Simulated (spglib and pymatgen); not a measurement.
# NaNiO₂: a form to analyse

An unreduced description of a crystal follows.

```xyz
4
Lattice="-2.9452 1.7004 -5.1729 0.0000 -1.7004 5.1729 -1.4726 2.5506 0.0000" Properties=species:S:1:pos:R:3 pbc="T T T"
Na    -2.4417     2.8762    -1.8112
Ni    -3.9143     3.7264    -4.3976
O     -2.4417     1.1758    -0.2237
O     -0.9691     0.3256     1.7741
```

Task: Determine the space group and list the independent atoms.

Result: Trigonal, point group -3m, Pearson symbol hR4; the primitive cell holds 4 atoms. Sites, in one of the equivalent choices of origin:

Space group R-3m, hexagonal axes (No. 166); a = b = 2.945 Å, c = 15.519 Å, α = β = 90.00°, γ = 120.00°

```csv
atom,site,symmetry,x,y,z
Na,3b,-3m,0.0000,0.0000,0.5000
Ni,3a,-3m,0.0000,0.0000,0.0000
O,6c,3m,0.0000,0.0000,0.2690
```

The structure is the DFT-relaxed one (GGA, GGA+U or r2SCAN) of Materials Project entry mp-578611. Analysis: spglib and pymatgen, 0.01 Å.
